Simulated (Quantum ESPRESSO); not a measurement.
Field gradients of Ta2O5 from the PAW reconstruction of the field gradient on a scalar-relativistic PBE ground state (a modified build of Quantum ESPRESSO, JTH datasets). The input of pw.x:

```
&CONTROL
  calculation = 'scf'
  prefix = 'x'
  pseudo_dir = './pseudo'
  outdir = './out'
  tprnfor = .true.
/
&SYSTEM
  ibrav = 0
  nat = 7
  ntyp = 2
  ecutwfc = 45
  ecutrho = 180
  occupations = 'fixed'
  nbnd = 32
/
&ELECTRONS
  conv_thr = 1e-11
/
ATOMIC_SPECIES
Ta 180.948 Ta.GGA_PBE-JTH.UPF
O 15.999 O.GGA_PBE-JTH.UPF
CELL_PARAMETERS angstrom
    3.841410000000     0.000000000000     0.000000000000
    0.000000000000     3.862720000000     0.000000000000
   -1.818939000000     0.000000000000     6.528960000000
ATOMIC_POSITIONS crystal
Ta     0.649530000000     0.000000000000     0.791310000000
Ta     0.350470000000     0.000000000000     0.208690000000
O      0.662120000000     0.500000000000     0.798330000000
O      0.337880000000     0.500000000000     0.201670000000
O      0.189760000000     0.000000000000     0.870620000000
O      0.810240000000     0.000000000000     0.129380000000
O      0.500000000000     0.000000000000     0.500000000000
K_POINTS automatic
6 6 4 0 0 0
```
The cell comes from the Materials Project (a computed structure). It is Ta2O5 in P2/m; whether this form has been observed was not checked. Stability against distortions was not tested. The run has no spin polarisation.

Vzz is the sum of three terms, each taken along its main axis: the smooth valence density, the ions (nucleus and frozen core) with the augmentation charges of all other spheres, and the all-electron minus smooth density in the atom's own sphere. The split hangs on the datasets.  Cores are frozen. Against all-electron runs on small test molecules, this scheme's |Vzz| missed by −2 to +6 % on O. Ta had no test against all-electron runs. Spin–orbit coupling is left out, a limit on Ta.

| site | smooth valence density | ions and other spheres | own sphere | Vzz (a.u.) |
|---|---|---|---|---|
| Ta (atoms 1, 2) | -0.049 | 0.028 | [?] | [?] |
| O1 (atoms 3, 4) | 0.298 | -0.319 | [?] | [?] |
| O2 (atoms 5, 6) | 0.220 | -0.360 | [?] | [?] |
| O3 (atom 7) | 0.222 | -0.347 | [?] | [?] |

Problem. Fill in the missing entries.

Solution. 
- Ta (atoms 1, 2), own sphere: -3.788
- Ta (atoms 1, 2), Vzz (a.u.): -3.809
- O1 (atoms 3, 4), own sphere: -0.001
- O1 (atoms 3, 4), Vzz (a.u.): -0.022
- O2 (atoms 5, 6), own sphere: -0.415
- O2 (atoms 5, 6), Vzz (a.u.): -0.555
- O3 (atom 7), own sphere: -0.345
- O3 (atom 7), Vzz (a.u.): -0.470
